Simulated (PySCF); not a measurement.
Gas-phase reaction: AlH₂Cl + AlCl₃ + C₂H₄ = 2 Al(CH₃)Cl₂

Energies from PySCF, thermal terms from the rigid-rotor harmonic-oscillator model, ideal gas at 1 bar. † marks an energy on the PBE0/def2-TZVP geometry and frequencies. MP2 and CCSD(T) freeze the core. All species are closed-shell singlets. B3LYP is the form with VWN-RPA correlation. Methyl groups turn as free rotors in Al(CH₃)Cl₂. AlH₂Cl, Al(CH₃)Cl₂: computed as isolated molecules; such fragments, hydroxides, amides, oligomers or adducts are transient or little studied in the gas. MP2 isn't extrapolated to the basis-set limit; its ΔH°(298 K) is -203.6 kJ in def2-SVP and -216.7 kJ in def2-TZVPP. CCSD(T) isn't extrapolated to the basis-set limit; its ΔH°(298 K) is -185.4 kJ in def2-SVP and -201.7 kJ in def2-TZVPP. The harmonic model lacks anharmonicity and excited electronic states, which grow with temperature; levels with a mode under 35 cm⁻¹ are left out.

```
level               ΔE electronic, kJ  ΔH°(298 K), kJ  ΔS°(298 K), J/K  ΔG°(600 K), kJ
------------------  -----------------  --------------  ---------------  --------------
B3LYP/def2-TZVP†                 -205            -189             -118            -119
CCSD(T)/def2-SVP†                -202            -185             -118            -115
HF/def2-TZVP†                    -182            -165             -118             -95
MP2/def2-SVP†                    -220            -204             -118            -134
MP2/def2-TZVPP†                  -233            -217             -118            -147
PBE/def2-TZVP†                   -227            -210             -118            -140
PBE0/def2-QZVP†                  -236            -219             -118            -149
LDA/def2-TZVP†                   -263            -247             -118            -177
ωB97X-V/def2-TZVP†               -228            -212             -118            -142
```
ΔH° is lowest at LDA/def2-TZVP† and highest at HF/def2-TZVP†. No reference value is set beside these.
